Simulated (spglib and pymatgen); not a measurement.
```cif
data_Eu2Ge4Zn4
_chemical_formula_sum 'Eu2 Zn4 Ge4'
_space_group_name_H-M_alt 'P4/nmm :1'
_space_group_IT_number 129
_space_group_name_Hall 'P 4ab 2ab -1ab'
_cell_length_a 4.31730
_cell_length_b 4.31730
_cell_length_c 10.51005
_cell_angle_alpha 90.000
_cell_angle_beta 90.000
_cell_angle_gamma 90.000
loop_
_space_group_symop_operation_xyz
  'x, y, z'
  '-y+1/2, x+1/2, z'
  '-x, -y, z'
  'y+1/2, -x+1/2, z'
  'x+1/2, -y+1/2, -z'
  '-y, -x, -z'
  '-x+1/2, y+1/2, -z'
  'y, x, -z'
  '-x+1/2, -y+1/2, -z'
  'y, -x, -z'
  'x+1/2, y+1/2, -z'
  '-y, x, -z'
  '-x, y, z'
  'y+1/2, x+1/2, z'
  'x, -y, z'
  '-y+1/2, -x+1/2, z'
loop_
_atom_site_label
_atom_site_type_symbol
_atom_site_symmetry_multiplicity
_atom_site_Wyckoff_symbol
_atom_site_fract_x
_atom_site_fract_y
_atom_site_fract_z
_atom_site_occupancy
Eu1 Eu 2 c 0.00000 0.50000 0.24967 1
Zn1 Zn 2 b 0.50000 0.50000 0.50000 1
Zn2 Zn 2 c 0.50000 0.00000 0.13296 1
Ge1 Ge 2 a 0.00000 0.00000 0.00000 1
Ge2 Ge 2 c 0.50000 0.00000 0.36521 1
```

### Question
Do the factor-group analysis of the Γ-point phonons.

### Answer
Point group 4/mmm, 10 atoms in the primitive cell, 30 modes. Γ = 3A1g + 2B1g + 5Eg + 5A2u + 5Eu. Acoustic: A2u + Eu. IR active: 4A2u + 4Eu. Raman active: 3A1g + 2B1g + 5Eg. Silent: none. (Labels as in phonopy's character tables, standard setting.)

The structure is the DFT-relaxed one (GGA, GGA+U or r2SCAN) of Materials Project entry mp-19808. (spglib and pymatgen; tolerance 0.01 Å.)
